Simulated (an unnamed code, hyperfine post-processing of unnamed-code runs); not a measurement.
# From spin density to shift: 31P in Li2VP2O7

A spin-polarised calculation (DFT, PBEsol+U, plane-wave PAW, default files (PAW set soft_2), collinear spin, scalar-relativistic; the unnamed code) with all V moments parallel (S = 1.5 each) puts a spin density ρ↑ − ρ↓ of 0.2339 e/Å³, counted along the moments, at one P nucleus (3 V through links of 131 to 135° (3)). Take g = 2, spin-only moments and Θ = 0 K (a pure Curie law); γ/2π of 31P is 17.2515 MHz/T.

**Task.** Find the contact field, the hyperfine constant and the contact shift at 330 K and 380 K, supposing that the crystal is a paramagnet with these local moments at both.

1. A spin density ρ_s carries a moment density μB ρ_s, and the contact field is B_c = (2μ₀/3) μB ρ_s. For 1 e/Å³ that is 7.769 T, so B_c = 1.817 T.

2. With H = A S·I summed over the ions, A = γB_c/(2πS) = 17.2515 × 1.817 / 1.5 = 20.9 MHz.

3. In a field B0 the paramagnet reaches only a fraction of saturation, M/M_sat = g μB (S + 1) B0 / [3 k_B (T − Θ)]. At 330 K this is 3.3925e-03 per tesla, or 3.19 % at 9.4 T.

4. The shift is that fraction of B_c over B0, so B0 drops out: δ = 1.817 × 3.3925e-03 × 10⁶ = 6160 ppm at 330 K.

5. At 380 K it scales by (330 − Θ)/(380 − Θ) = 0.868, to 5350 ppm.

6. The sign says that the spin at the nucleus is parallel to the V moments, as where half-filled orbitals delocalise onto the site. Over this level and the 2 others of the session's ladder with the same moment and an open gap (any hybrids aside), the field runs from 1.82 to 2.41 T. Orbital and pseudocontact parts are not included.

Measured cost of this study's runs, whether or not they are used above (unnamed code, Li2VP2O7, 24 atoms), all on 4 threads of Arm Neoverse V2, shared host:

| run | level | k-mesh | cutoff | runs | wall time |
| --- | --- | --- | --- | --- | --- |
| relaxation of atoms and fields at the nuclei | PBEsol+U, spin-polarised | 4×4×2 | 420 eV | 1 | 3.9 min |
| SCF and fields at the nuclei | PBEsol+U, spin-polarised | 5×5×2 | 420 eV | 3 | 83 s to 1.7 min each |
| SCF and fields at the nuclei | r2SCAN+U, spin-polarised | 5×5×2 | 500 eV | 1 | 3 min |
| SCF and fields at the nuclei | r2SCAN, spin-polarised | 5×5×2 | 500 eV | 1 | 2.8 min |
| SCF and fields at the nuclei (altered settings) | PBEsol+U, spin-polarised | 6×6×2 | 420 eV | 1 | 7.7 min |

[Hosts, paths, dates, database ids (printed as entryN), source tags and the programs' standing remarks are cut or masked in the printed files.]
